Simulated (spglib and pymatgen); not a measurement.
Simulated powder pattern, Cu Kα, λ = 1.54184 Å (kinematic, ideal powder, no thermal factors, no anomalous dispersion; the 14 strongest lines at most, above 1 %, up to 2θ = 90°):

```csv
2θ (°),I/Imax (%)
11.20,22
23.35,35
25.93,70
26.29,27
26.67,100
27.01,54
27.41,20
28.15,24
28.69,50
29.31,26
29.95,37
32.43,33
35.51,43
36.50,27
```

**Question.** Pick the candidate that matches the pattern.
(A) Rb2CeI5, Pnma (No. 62), a = 14.7831 Å, b = 10.1108 Å, c = 9.3425 Å, α = β = γ = 90.00°
(B) Rb2CeBr5, Pnma (No. 62), a = 13.7627 Å, b = 9.4539 Å, c = 8.6439 Å, α = β = γ = 90.00°
(C) Ce(IO3)4, P4₂/n, origin choice 1 (No. 86), a = b = 9.9301 Å, c = 5.3174 Å, α = β = γ = 90.00°
(D) Rb3I2Br, Immm (No. 71), a = 5.1098 Å, b = 7.2724 Å, c = 15.3932 Å, α = β = γ = 90.00°

**Answer.** A, Rb2CeI5, Pnma (No. 62), a = 14.7831 Å, b = 10.1108 Å, c = 9.3425 Å, α = β = γ = 90.00°

Other candidates: Rb3I2Br, DFT-relaxed, Materials Project mp-1219640; Rb2CeBr5, DFT-relaxed, Materials Project mp-1209654; Ce(IO3)4, DFT-relaxed, Materials Project mp-23493.

Structure: Materials Project mp-1210060, relaxed with DFT. Worked out with spglib and pymatgen to 0.01 Å.
